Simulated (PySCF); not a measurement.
Gas-phase reaction: 2 SnH₃F + 3 F₂ ⇌ 2 SnF₄ + 3 H₂

Energies from PySCF (xtb for GFN2), thermal terms from the rigid-rotor harmonic-oscillator model, ideal gas at 1 bar. † marks an energy on the PBE0/def2-TZVP geometry and frequencies; other levels use their own. MP2 and CCSD(T) freeze the core. All species are closed-shell singlets. Sn: scalar-relativistic def2 core potential, no spin-orbit coupling. SnH₃F: computed as isolated molecules; such fragments, hydroxides, amides, oligomers or adducts are transient or little studied in the gas. MP2 isn't extrapolated to the basis-set limit. CCSD(T) isn't extrapolated to the basis-set limit.

| level | ΔH°(298 K), kJ |
|---|---|
| CCSD(T)/def2-TZVPP† | ? |
| GFN2-xTB | -1190 |
| M06-2X/def2-TZVP† | ? |
| MP2/def2-SVP† | ? |
| MP2/def2-TZVPP† | -1901 |
| PBE/def2-SVP | ? |
| PBE0/def2-SVP† | -1635 |
| PBE0/def2-TZVP | -1760 |
| ωB97M-V/def2-TZVP† | -1791 |

### Question
Some entries are withheld; supply them.

### Answer

- CCSD(T)/def2-TZVPP†, ΔH°(298 K), kJ: -1785
- M06-2X/def2-TZVP†, ΔH°(298 K), kJ: -1922
- MP2/def2-SVP†, ΔH°(298 K), kJ: -1843
- PBE/def2-SVP, ΔH°(298 K), kJ: -1609
